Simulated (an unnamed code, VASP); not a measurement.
# ZrSeS: VASP beside the unnamed code, part 2 of 2

One calculation is typed for both programs; each brings its own data sets. How far apart do they land? Of the first pair: The structure shown is the start of the unnamed-code relaxation below; VASP solves that cell, so the two are compared at the walk's first step.

VASP 6.6.1 and the unnamed code.

So far: Starting point; the unnamed code: relaxation, PBE with D3(BJ); VASP: single point, PBE with D3(BJ), start cell, pair 1.

**3. VASP: single point, PBE with D3(BJ), start cell, pair 1 (continued)**

Level of this step: PBE with D3(BJ); plane waves and PAW (Zr_sv, S, Se) (VASP).

Numbers of over 12 decimals in the logs are rounded to 6 here.

From OUTCAR (step 3):

```text
ion  position               nearest neighbor table
   1  0.000  0.000  0.500-   2 2.63   3 2.63   2 2.63   3 2.63   3 2.63   2 2.63
   2  0.333  0.667  0.545-   1 2.63   1 2.63   1 2.63
   3  0.667  0.333  0.455-   1 2.63   1 2.63   1 2.63

  LATTYP: Found a hexagonal cell.
 ALAT       =     3.7350000000
 C/A-ratio  =     8.8888888889

 Subroutine GETGRP returns: Found  6 space group operations
 (whereof  6 operations were pure point group operations)

The static configuration has the point symmetry C_3v.

 Found      7 irreducible k-points:

   k-points           NKPTS =      7   k-points in BZ     NKDIM =      7   number of bands    NBANDS=     18

   dimension x,y,z NGX =    24 NGY =   24 NGZ =  224
   dimension x,y,z NGXF=    48 NGYF=   48 NGZF=  448

   ENCUT  =  400.0 eV  29.40 Ry    5.42 a.u.   6.09  6.09 54.14*2*pi/ulx,y,z

   NELECT =      24.0000    total number of electrons

 k-points in reciprocal lattice and weights: Automatic mesh
   0.00000000  0.00000000  0.00000000       0.028
   0.16666667  0.00000000  0.00000000       0.167
   0.33333333  0.00000000  0.00000000       0.167
   0.50000000  0.00000000  0.00000000       0.083
   0.16666667  0.16666667  0.00000000       0.167
   0.33333333  0.16666667  0.00000000       0.333
   0.33333333  0.33333333  0.00000000       0.056

 dipolmoment           0.000000      0.000000      0.041454 electrons x Angstroem

 average (electrostatic) potential at core
       1 -88.3033       2 -94.5859       3 -61.5297

 E-fermi :  -3.7389

 k-point     1 :       0.0000    0.0000    0.0000
  band No.  band energies     occupation
    ...
      8      -6.7600      2.00000
      9      -6.7600      2.00000
     10      -5.0980      2.00000
     11      -4.1655      2.00000
     12      -4.1655      2.00000
     13      -2.7748      0.00000
     14      -2.7747      0.00000
     15      -1.9704      0.00000
     16       0.7919      0.00000
     17       0.7919      0.00000
    ...

 k-point     2 :       0.1667    0.0000    0.0000
  band No.  band energies     occupation
    ...
      8      -7.2152      2.00000
      9      -6.6245      2.00000
     10      -5.6424      2.00000
     11      -4.7813      2.00000
     12      -4.6824      2.00000
     13      -2.7667      0.00000
     14      -2.0406      0.00000
     15      -1.5685      0.00000
     16      -0.0812      0.00000
     17       0.6582      0.00000
    ...

 k-point     3 :       0.3333    0.0000    0.0000
  band No.  band energies     occupation
    ...
      8      -7.2653      2.00000
      9      -6.6439      2.00000
     10      -6.5252      2.00000
     11      -5.1844      2.00000
     12      -5.0728      2.00000
     13      -3.1441      0.00000
     14      -1.3923      0.00000
     15      -1.0802      0.00000
     16       0.5607      0.00000
     17       0.8411      0.00000
    ...

 Edisp (eV)   -0.76727

  Total      -0.15018    -0.15018     0.40264     0.00000     0.00000    -0.00000
  in kB      -0.59989    -0.59989     1.60833     0.00000     0.00000    -0.00000
  external pressure =        0.14 kB  Pullay stress =        0.00 kB

  energy-cutoff  :      400.00
  volume of cell :      401.10
      direct lattice vectors                 reciprocal lattice vectors
     3.735000000  0.000000000  0.000000000     0.267737617  0.154578380  0.000000000
    -1.867500000  3.234605000  0.000000000     0.000000000  0.309156759  0.000000000
     0.000000000  0.000000000 33.200000000     0.000000000  0.000000000  0.030120482

 POSITION                                       TOTAL-FORCE (eV/Angst)
 -----------------------------------------------------------------------------------
      0.00000      0.00000     16.60000        -0.000000      0.000000      1.831080
      0.00000      2.15640     18.10000         0.000000     -0.000000     -0.766594
      1.86750      1.07820     15.10000        -0.000000     -0.000000     -1.064485
 -----------------------------------------------------------------------------------
    total drift:                               -0.000000      0.000058      0.000527

  FREE ENERGIE OF THE ION-ELECTRON SYSTEM (eV)
  ---------------------------------------------------
  free  energy   TOTEN  =       -21.1541156601 eV

  energy  without entropy=      -21.1541156600  energy(sigma->0) =      -21.15411566

 vacuum level on the upper side and lower side of the slab         2.185         1.564

 total charge
# of ion       s       p       d       tot
------------------------------------------
    1        2.170   6.017   1.444   9.631
    2        1.345   2.379   0.000   3.724
    3        1.459   2.456   0.030   3.945
--------------------------------------------------
tot          4.975  10.852   1.474  17.300

[... 3 further parts left out ...]
```

**4. Differences**

Known differences besides the potentials themselves: the unnamed code cuts the interaction across the vacuum, VASP repeats the sheet with a dipole correction (LDIPOL); the data sets hold 34 valence electrons in the unnamed code (on its default PAW (the set named soft_2) files) and 24 in VASP; the cutoff is 420 eV in the unnamed code and 400 eV in VASP. Total energies have different zeros and are not compared.

Forces (eV/Å; atoms numbered as in POSCAR):

```tsv
atom	unnamed code x, y, z	VASP x, y, z
Zr1	0.000, 0.000, 1.819	0.000, 0.000, 1.831
S2	0.000, 0.000, -0.776	0.000, 0.000, -0.767
Se3	0.000, 0.000, -1.042	0.000, 0.000, -1.064
```

The forces differ by 9.1 meV/Å r.m.s., which is 1.2 % of the r.m.s. force of 0.751 eV/Å (both taken over all components). Where the cell holds vacuum, a pressure given here is an average over it and none of the material.

**5. The unnamed code: relaxation, PBE with D3(BJ)**

This run makes the geometry at which the two programs are then compared.

The structure compared here is the end of the unnamed-code relaxation.

This is the run of step 2 again, met here at its other cell.

**6. VASP: single point, PBE with D3(BJ), relaxed cell, pair 2**

The same cell, functional, mesh and smearing now go to VASP, with its own data sets.

Contents of INCAR:

```
SYSTEM = ZrSeS
PREC = Accurate
ENCUT = 400
EDIFF = 1E-06
NELM = 120
ISMEAR = -1
SIGMA = 0.02
LREAL = .FALSE.
ALGO = Normal
GGA = PE
IVDW = 12
NBANDS = 18
LASPH = .TRUE.
LORBIT = 11
LWAVE = .FALSE.
LCHARG = .FALSE.
ISIF = 2
LDIPOL = .TRUE.
IDIPOL = 3
DIPOL = 0.5 0.5 0.5
LVHAR = .TRUE.
GGA_COMPAT = .FALSE.
EFERMI = MIDGAP
NELMDL = -8
KPAR = 2
```

Contents of POSCAR:

```
ZrSeS
1.0
    3.7073047722      0.0000000000      0.0000000000
   -1.8536523861      3.2106201123      0.0000000000
    0.0000000000      0.0000000000     33.2000000000
Zr S Se
1 1 1
Direct
    0.0000000000      0.0000000000      0.5024570378
    0.3333333333      0.6666666667      0.5445360919
    0.6666666667      0.3333333333      0.4530068703
```

Contents of KPOINTS:

```
Automatic mesh
0
Gamma
6 6 1
0 0 0
```

Potentials, in the order of the species: Zr_sv, S and Se (PBE family, release 64).

Run with:

```sh
mpirun -np 2 vasp_std
```

Output:

```text
[... set-up lines as in an earlier step ...]
 entering main loop
       N       E                     dE             d eps       ncg     rms          rms(c)
DAV:   1     0.141569605980E+03    0.14157E+03   -0.90658E+03   332   0.777E+02
DAV:   2    -0.357106268902E+01   -0.14514E+03   -0.13977E+03   336   0.188E+02
DAV:   3    -0.216890245057E+02   -0.18118E+02   -0.17961E+02   444   0.613E+01
DAV:   4    -0.223663768709E+02   -0.67735E+00   -0.67611E+00   384   0.100E+01
[...]
DAV:  24    -0.204960254012E+02   -0.24122E-05   -0.42840E-08   224   0.602E-04    0.134E-04
DAV:  25    -0.204960275800E+02   -0.21788E-05   -0.58640E-08   224   0.541E-04    0.730E-05
DAV:  26    -0.204960281090E+02   -0.52900E-06   -0.88658E-09   214   0.256E-04
   1 F= -.21272102E+02 E0= -.21272102E+02  d E =-.105722E-07
```

Hardware: 2 MPI ranks of Intel Xeon Platinum 8488C (Sapphire Rapids), shared host.

From OUTCAR (step 6):

```text
 Edisp (eV)   -0.77607

  Total       0.01142     0.01142     0.02765    -0.00000     0.00000    -0.00000
  in kB       0.04629     0.04629     0.11208    -0.00000     0.00000    -0.00000
  external pressure =        0.07 kB  Pullay stress =        0.00 kB

 POSITION                                       TOTAL-FORCE (eV/Angst)
 -----------------------------------------------------------------------------------
      0.00000      0.00000     16.68157        -0.000000      0.000000      0.007512
     -0.00000      2.14041     18.07860        -0.000000      0.000000      0.019636
      1.85365      1.07021     15.03983         0.000000     -0.000000     -0.027148
 -----------------------------------------------------------------------------------
    total drift:                               -0.000000     -0.000000     -0.000037

  FREE ENERGIE OF THE ION-ELECTRON SYSTEM (eV)
  ---------------------------------------------------
  free  energy   TOTEN  =       -21.2721021716 eV

  energy  without entropy=      -21.2721021611  energy(sigma->0) =      -21.27210217

[... 1 part as in an earlier step ...]

[... 2 further parts left out ...]
[key lines of the parts left out:]
E-fermi :  -3.5819
```

**7. Differences**

What differs besides the data sets and the points named for the pairs above, as far as they apply: the data sets hold 34 valence electrons in the unnamed code (on its default PAW (the set named soft_2) files) and 24 in VASP. Total energies have different zeros and are not compared.

Compared:

```tsv
quantity	unnamed code	VASP	difference
gap on the k mesh (eV)	0.642	0.639	+0.002
```

The largest component of a force difference here is 18 meV/Å. A gap on the mesh is an upper bound, since the band edges may lie between its points. Where the cell holds vacuum, a pressure given here is an average over it and none of the material.

**8. Outcome**

- r.m.s. force difference (single point, PBE with D3(BJ), start cell, pair 1): 1.2 % of the r.m.s. force
- difference in gap on the k mesh (single point, PBE with D3(BJ), relaxed cell, pair 2): 0.0023 eV
- r.m.s. force difference (single point, PBE with D3(BJ), relaxed cell, pair 2): 7.5 meV/Å

**Reading.** The r.m.s. force difference is 7.5 meV/Å (single point, PBE with D3(BJ), relaxed cell, pair 2), within the 12 meV/Å picked in this series as the mark of a large difference. The data sets hold unlike numbers of valence electrons (34 in the unnamed code and 24 in VASP), so part of the differences may come from the potentials. How closely two codes agree says nothing of how well the functional describes the real material.

[Lines on the potential files, build, host, timing and source positions are cut from VASP's logs without a mark.]

[Logs are printed without paths, hosts, clocks, repeated set-up lines and the standing remarks that a program may print on its own settings, such as how far it seeks lower states.]

[Hosts, paths, dates, database ids (printed as entryN), source tags and the programs' standing remarks are cut or masked in the printed files.]

[VASP runs that did not converge can be left out without a line of their own.]
